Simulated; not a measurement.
# Debugging a many-body input for BN (P6_3/mmc)

What is wrong with this input for BN (P6_3/mmc)?

Method: Bethe-Salpeter equation with static RPA screening on PBE, plane waves, PAW.

The database entry behind the starting cell differs from later determinations by our own check (about 0.3 % short, minor phase), so it need not match the best structure at ambient conditions.

## Step 1: The structure

It takes space group P6_3/mmc (No. 194, hexagonal). Conventional cell: a = 2.498 Å, b = 2.498 Å, c = 6.636 Å, α = 90.00°, β = 90.00°, γ = 120.00°. B has 3 N at 1.44 Å nearest. N has 3 B at 1.44 Å nearest. Farther neighbours and most contacts between anions are not listed.

The cell and positions come from the Crystallography Open Database and are kept as given unless a step says otherwise. The default PAW set here is soft_2. Its files were made with PBE.

## Step 2: First try

Contents of input.yaml:

```yaml
crystal:
  lattice:
    - [2.49824, 0.0, 0.0]
    - [-1.24912, 2.1635393048, 0.0]
    - [0.0, 0.0, 6.6357]
  atoms:
    - { symbol: B, position: [0.3333333333, 0.6666666667, 0.25] }
    - { symbol: B, position: [0.6666666667, 0.3333333333, 0.75] }
    - { symbol: "N", position: [0.3333333333, 0.6666666667, 0.75] }
    - { symbol: "N", position: [0.6666666667, 0.3333333333, 0.25] }
kpoints:
  mp_grid: { grid: [6, 6, 2] }
hamiltonian:
  xc: pbe
scf:
  occupations: { method: fixed }
gw:
  n_empty_bands: 37
  ecut_chi: 60
  qp_bands: [v2, c2]
  qp_kpoints: band_edges
  screening: { model: contour_deformation }
  bse: { transition_bands: [v3, v1] }
```

Launch:

```sh
$ dft run input.yaml --threads 2 --pin off --max-ram 92160MiB --backend cuda --events-out ev --progress --plain --runs-dir out --devices 1 --max-vram 13GiB  # rebuilt from the run's record
```

Numbers of over 12 decimals in the logs are rounded to 6 here.

What it wrote:

```text
Error: inconsistent input (gw.bse.transition_bands): [v3, v1] must straddle the occupied bands, of which v1 is the highest — the excitonic basis needs ≥ 1 valence and ≥ 1 conduction band; widen the window across the gap
```

Wall time 0.07 s (2 threads of AMD EPYC 7R13 (Zen 3), shared host); peak memory 0.082 GiB.

**Diagnosis.**

The run ended with an error.

The program's message: “Error: inconsistent input (gw.bse.transition_bands): [v3, v1] must straddle the occupied bands, of which v1 is the highest — the excitonic basis needs ≥ 1 valence and ≥ 1 conduction band; widen the wi …”

The fault: exciton window without empty bands. An electron-hole pair needs filled and empty bands in the window.

## Step 3: A better input

Light makes an electron and a hole together. The Bethe-Salpeter equation adds their screened attraction and their exchange, in a window of bands around the gap. The screening is rebuilt for this mesh, statically, with 58 empty bands and 150 eV, which need not match the G0W0 run that gave the shift.

input.yaml, the sections that differ from step 2:

```yaml
kpoints:
  mp_grid: { grid: [9, 9, 4] }
gw:
  n_empty_bands: 58
  ecut_chi: 150
  qp_bands: [v1, c1]
  qp_kpoints: []
  bse:
    transition_bands: [v6, c3]
    qp_source: scissors
    spin: both
    broadening: 0.15
    e_max: 12
    de: 0.1
    n_excitons: 12
    scissors: 1.749
# crystal, hamiltonian, scf: as in step 2
```

What it wrote:

```text
GPUs: using 1 of 1 available (devices: 1).
[...]
device memory: the entry about to start is reckoned to put 0.7 GiB on a device that reports 56.1 GiB free (of which the cap on the GPU budget leaves the run 13.0 GiB)
GPU FFT provider: cuFFT
GPU libraries: cuBLAS 13.8.2, cuFFT 12.4.0, cuSOLVER 12.3.4
Crystal: 4 atoms, lattice volume = 35.866 Å³
Basis set: ecut = 420 eV, 689 PW (Γ)
Bands: 12, of which v1, the nominal top of the filled ones, is band 8 counted from 1 (7 counted from 0)
Symmetry: 24 space group operations
[...]
k-points: 36 of 324
[...]
GPU buffer pool allocated for 14580 grid points (all kernels)
GPU transforms: local potential and band sums: pruned to the plane-wave sphere, on 18×18×45
[...]
SCF iter   1: F=—  HF=-1084.800482 eV  |F-HF|=—  |Δ(HF+E_count)|=         —  Δρ=1.47e-3  dr2=2.07e-4  ethr=1.77e-3  ⟨swp⟩=5.0  Hψ=2362  notcnv=0  defer=62
[...]
no quasiparticle row is asked (gw.qp_kpoints: []): no self-energy is formed
--- BSE, the full Hamiltonian: transition bands 3..11 (1-based), QP source scissors Δ = 1.7490 eV, η = 0.1500 eV ---
  direct gap over the transition bands E_g = 6.4127 eV
  independent-particle ε₂ (isotropic): the first peak in photon energy that reaches 0.5 of the largest value on the photon grid stands at 7.4000 eV
  singlet: D = 6348 transitions (at most N_k N_v N_c = 324·6·6), matrices of 26.98 MB by symmetry, their asymmetry as assembled 2.61e-13
    solver: dense (6348 poles)
    ε₂ (isotropic): the first peak in photon energy that reaches 0.5 of the largest value on the photon grid stands at 5.5000 eV
    lowest excitons Ω (binding E_g − Ω): Ω1 = 5.4891 eV (0.9236 eV) Ω2 = 5.4891 eV (0.9236 eV) Ω3 = 5.5369 eV (0.8758 eV)
  triplet (exchange-off; dark — its exciton energies are the physical product): D = 6348 transitions (at most N_k N_v N_c = 324·6·6), matrices of 26.98 MB by symmetry, their asymmetry as assembled 2.61e-13
    solver: dense (6348 poles)
[...]
[key lines of the parts left out:]
SCF converged after 6 iterations
Free energy (F): -1084.801910 eV
Fermi energy:    4.792872 eV
```

Run time: 20 s. Hardware: 1 × NVIDIA H100 80GB HBM3 (shared by 6 runs) with 2 threads; peak memory 1.2 GiB; 30 s of CPU time.

Reading the cycles: dr2 is the Hartree energy of the density residual (eV), the measure of convergence; HF is the Harris–Foulkes estimate of the energy, which meets the free energy F at convergence.

Numbers from this step:

```yaml
rpa_eps_infinity_on_this_mesh_eigenvalues: 2.527, 4.532, 4.532
lowest_singlet_exciton: 5.489 eV
binding_of_the_lowest_state_below_the_direct_gap: 0.9236 eV
first_strong_exciton_over_a_fiftieth_of_the_strongest_listed: 5.537 eV
direct_gap_of_the_transition_levels: 6.413 eV
transitions_in_the_window: 6348
lowest_triplet_exciton: 5.389 eV
triplet_binding: 1.024 eV
```

The binding is 1.8 times the screened Coulomb term of one mesh cell (0.50 eV), so it is not shown settled. The estimate is rough where screening is anisotropic.

The lowest singlet stands at 5.489 eV, 0.924 eV under the least direct gap on its mesh.

## Step 4: What came out

```
first try  : refused after 0.07 s
better run : lowest singlet 5.49 eV (9×9×4 mesh, bands v6 to c3, scissors 1.749 eV, screening to 150 eV, broadening 0.15 eV)
```

In words: Without the fault the step runs. The lowest singlet lies at 5.489 eV, 0.924 eV below the direct gap of 6.413 eV; it is dark (under 2 % of the strongest listed), and the first strong state is at 5.537 eV.

[Paths, hosts, dates, memory and timing lines, banners, echoed tables and standing remarks are left out of the program output.]

[Logs are printed without paths, hosts, clocks, repeated set-up lines and the standing remarks that a program may print on its own settings, such as how far it seeks lower states.]

[Runs of the session that timed out or met a known fault of the program may be left out.]

[Cells called generated may have been cut or substituted from an entry of the Crystallography Open Database or the Materials Project.]

[Hosts, paths, dates, database ids (printed as entryN), source tags and the programs' standing remarks are cut or masked in the printed files.]
